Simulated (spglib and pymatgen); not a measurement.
## KSc(SO4)2: one structure

This cell was written in a non-standard basis with a shifted origin.

```
KSc(SO4)2
1.0
   -7.56180     4.36581     8.66155
    7.56180    -4.36581     0.00000
    5.04120     0.00000    -8.66155
K O S Sc
1 8 2 1
Direct
  0.09492   0.39396   0.74953
  0.20665   0.14528   0.20849
  0.21325   0.17895   0.74953
  0.81988   0.47933   0.12726
  0.60546   0.64264   0.91284
  0.90111   0.10160   0.20849
  0.12542   0.68632   0.12726
  0.97659   0.60896   0.74953
  0.91100   0.30859   0.91284
  0.80785   0.44022   0.74953
  0.38199   0.34769   0.74953
  0.59492   0.89396   0.74953
```

Task: Find the space group, the conventional cell and the occupied Wyckoff positions.

Result: Trigonal, point group 32, Pearson symbol hP12; the primitive cell holds 12 atoms. Sites, in one of the equivalent choices of origin:

Space group P321 (No. 150); a = b = 5.041 Å, c = 8.662 Å, α = β = 90.00°, γ = 120.00°

| atom | site | symmetry | x | y | z |
|---|---|---|---|---|---|
| K | 1b | 32. | 0.0000 | 0.0000 | 0.5000 |
| Sc | 1a | 32. | 0.0000 | 0.0000 | 0.0000 |
| S | 2d | 3.. | 0.3333 | 0.6667 | 0.2129 |
| O | 6g | 1 | 0.0986 | 0.3604 | 0.1528 |
| O | 2d | 3.. | 0.3333 | 0.6667 | 0.3817 |

Structure: Materials Project mp-1211344, relaxed with DFT. (spglib and pymatgen; tolerance 0.01 Å.)
